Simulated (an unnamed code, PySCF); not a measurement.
Noncovalent pair: AsH3 (SMILES [AsH3]) (first 4 atoms) with C3H8 (SMILES CCC); geometry from B3LYP-D3(BJ)/def2-TZVP, rigid monomers moved along the line of their centres of mass till As1···C6 is 3.37 Å.
(charge 0, multiplicity 1):
| atom | x (Å) | y (Å) | z (Å) |
|---|---|---|---|
| As | -0.3378 | -0.1415 | -0.3731 |
| H | 0.0443 | 0.0141 | -1.8420 |
| H | 0.7288 | -1.2070 | -0.1492 |
| H | 0.6085 | 0.9752 | 0.0512 |
| C | 0.6200 | -0.8426 | 4.2924 |
| C | 0.1306 | -0.2840 | 2.9589 |
| C | -0.7145 | 0.9764 | 3.1190 |
| H | 1.2223 | -1.7424 | 4.1539 |
| H | 1.2323 | -0.1094 | 4.8232 |
| H | -0.2208 | -1.1001 | 4.9412 |
| H | -0.4527 | -1.0483 | 2.4367 |
| H | 0.9915 | -0.0670 | 2.3195 |
| H | -1.0621 | 1.3518 | 2.1550 |
| H | -1.5947 | 0.7811 | 3.7364 |
| H | -0.1431 | 1.7727 | 3.6025 |

Interaction energies are E(AB) − E(A) − E(B) at the monomers' geometry in the complex; basis-set methods are counterpoise corrected.

Cores are frozen in the correlated methods. Filled d and f shells under p-block atoms count as core.

Run with the unnamed code (Gaussian orbitals); PySCF for the dispersion terms. Each number belongs to the level named beside it.

PBE/def2-TZVPPD gives 5.1 kJ/mol for the interaction energy.

### Question
Where do these levels fall relative to PBE: PBE-D3(BJ)/def2-TZVPPD, r2SCAN/def2-TZVPPD, B3LYP/def2-TZVPPD, MP2/aug-cc-pVDZ, CCSD(T)/aug-cc-pVDZ.

### Answer
PBE-D3(BJ)/def2-TZVPPD -7.7; r2SCAN/def2-TZVPPD -3.3; B3LYP/def2-TZVPPD 5.4; MP2/aug-cc-pVDZ -4.9; CCSD(T)/aug-cc-pVDZ -4.0 kJ/mol. 1 of 5 lie above PBE; the widest gap is to PBE-D3(BJ)/def2-TZVPPD.

The unnamed code is a program for electronic structure.
